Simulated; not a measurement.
composition Al7Si, cell Al56Si8, brought to this temperature after a much hotter stage [in the run: it was liquid; mean temperature 1082 K (target 1060 K); density 2.33 g/cm³; one k-point, which a denser mesh shifts by 0.0 GPa in pressure and 0.10 eV/Å in forces]. The atoms began on random sites, so units and networks may differ from a laboratory melt's. Bonds are counted up to Al-Al 3.86 Å, Al-Si 3.42 Å, Si-Si 3.02 Å.

### Question
What distribution of Al-Al-Si angles does PBE give?

### Answer
mean 96°, standard deviation 34°.
| angle (°) | p (1/°) |
|---|---|
| 1.5 | 0.0000 |
| 4.5 | 0.0000 |
| 7.5 | 0.0000 |
| 10.5 | 0.0000 |
| 13.5 | 0.0000 |
| 16.5 | 0.0000 |
| 19.5 | 0.0000 |
| 22.5 | 0.0000 |
| 25.5 | 0.0000 |
| 28.5 | 0.0000 |
| 31.5 | 0.0000 |
| 34.5 | 0.0001 |
| 37.5 | 0.0005 |
| 40.5 | 0.0023 |
| 43.5 | 0.0057 |
| 46.5 | 0.0092 |
| 49.5 | 0.0126 |
| 52.5 | 0.0147 |
| 55.5 | 0.0140 |
| 58.5 | 0.0121 |
| 61.5 | 0.0106 |
| 64.5 | 0.0087 |
| 67.5 | 0.0078 |
| 70.5 | 0.0073 |
| 73.5 | 0.0074 |
| 76.5 | 0.0072 |
| 79.5 | 0.0075 |
| 82.5 | 0.0078 |
| 85.5 | 0.0080 |
| 88.5 | 0.0086 |
| 91.5 | 0.0087 |
| 94.5 | 0.0092 |
| 97.5 | 0.0097 |
| 100.5 | 0.0098 |
| 103.5 | 0.0100 |
| 106.5 | 0.0098 |
| 109.5 | 0.0097 |
| 112.5 | 0.0091 |
| 115.5 | 0.0089 |
| 118.5 | 0.0085 |
| 121.5 | 0.0082 |
| 124.5 | 0.0074 |
| 127.5 | 0.0071 |
| 130.5 | 0.0067 |
| 133.5 | 0.0066 |
| 136.5 | 0.0060 |
| 139.5 | 0.0058 |
| 142.5 | 0.0055 |
| 145.5 | 0.0051 |
| 148.5 | 0.0048 |
| 151.5 | 0.0048 |
| 154.5 | 0.0040 |
| 157.5 | 0.0037 |
| 160.5 | 0.0034 |
| 163.5 | 0.0027 |
| 166.5 | 0.0023 |
| 169.5 | 0.0016 |
| 172.5 | 0.0012 |
| 175.5 | 0.0007 |
| 178.5 | 0.0003 |
